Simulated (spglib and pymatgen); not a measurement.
Pm2O3 structure problem

This cell was written in a non-standard basis with a shifted origin.

```
CELL_PARAMETERS angstrom
     -5.25935     2.66167     3.92226
      0.87806     4.65447     5.26254
     -3.05328     0.03239    -2.27044
ATOMIC_POSITIONS crystal
  O  0.98190 0.46160 0.19225
  O  0.64857 0.44038 0.83769
  O  0.31523 0.48283 0.54681
  Pm 0.64857 0.04307 0.44038
  Pm 0.31523 0.88014 0.94412
```

Task: Reduce this cell to its standard setting and name the space group.

Result: Trigonal, point group -3m, Pearson symbol hP5; the primitive cell holds 5 atoms. Sites, in one of the equivalent choices of origin:

Space group P-3m1 (No. 164); a = 3.805 Å, b = 3.805 Å, c = 5.971 Å, α = 90.00°, β = 90.00°, γ = 120.00°

| atom | site | symmetry | x | y | z |
|---|---|---|---|---|---|
| Pm | 2d | 3m. | 0.6667 | 0.3333 | 0.2519 |
| O | 2d | 3m. | 0.3333 | 0.6667 | 0.1454 |
| O | 1b | -3m. | 0.0000 | 0.0000 | 0.5000 |

Coordinates from mp-547622 of the Materials Project (computed, not measured). By spglib and pymatgen, symprec 0.01 Å.
